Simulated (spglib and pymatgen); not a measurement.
**ZrVF6 structure problem**

```cif
data_F24V4Zr4
_chemical_formula_sum 'Zr4 V4 F24'
_space_group_name_H-M_alt 'Fm-3m'
_space_group_IT_number 225
_space_group_name_Hall '-F 4 2 3'
_cell_length_a 8.14022
_cell_length_b 8.14022
_cell_length_c 8.14022
_cell_angle_alpha 90.000
_cell_angle_beta 90.000
_cell_angle_gamma 90.000
loop_
_atom_site_label
_atom_site_type_symbol
_atom_site_symmetry_multiplicity
_atom_site_Wyckoff_symbol
_atom_site_fract_x
_atom_site_fract_y
_atom_site_fract_z
_atom_site_occupancy
Zr1 Zr 4 a 0.00000 0.00000 0.00000 1
V1 V 4 b 0.50000 0.50000 0.50000 1
F1 F 24 e 0.00000 0.00000 0.24782 1
```

### Question
Compute the powder pattern for neutron radiation (λ = 1.5401 Å).

### Answer
Simulated powder pattern, neutron, λ = 1.5401 Å (kinematic, ideal powder, no thermal factors, coherent scattering alone; the 30 strongest lines at most, above 1 %, up to 2θ = 90°):

| 2θ (°) | d (Å) | I/Imax (%) | hkl |
|---|---|---|---|
| 18.86 | 4.700 | 24 | (111) |
| 21.81 | 4.070 | 68 | (200) |
| 31.04 | 2.878 | 4.3 | (220) |
| 36.57 | 2.454 | 17 | (311) |
| 38.26 | 2.350 | 71 | (222) |
| 44.47 | 2.035 | 91 | (400) |
| 48.70 | 1.867 | 8.7 | (331) |
| 50.06 | 1.820 | 59 | (420) |
| 55.22 | 1.662 | 3.2 | (422) |
| 58.88 | 1.567 | 12 | (511)+(333) |
| 64.71 | 1.439 | 100 | (440) |
| 68.06 | 1.376 | 14 | (531) |
| 69.16 | 1.357 | 45 | (442)+(600) |
| 73.50 | 1.287 | 2.1 | (620) |
| 76.68 | 1.241 | 5.3 | (533) |
| 77.73 | 1.227 | 70 | (622) |
| 81.90 | 1.175 | 50 | (444) |
| 85.00 | 1.140 | 11 | (551)+(711) |
| 86.02 | 1.129 | 28 | (640) |

Coordinates from mp-557686 of the Materials Project (computed, not measured). (spglib and pymatgen; tolerance 0.01 Å.)
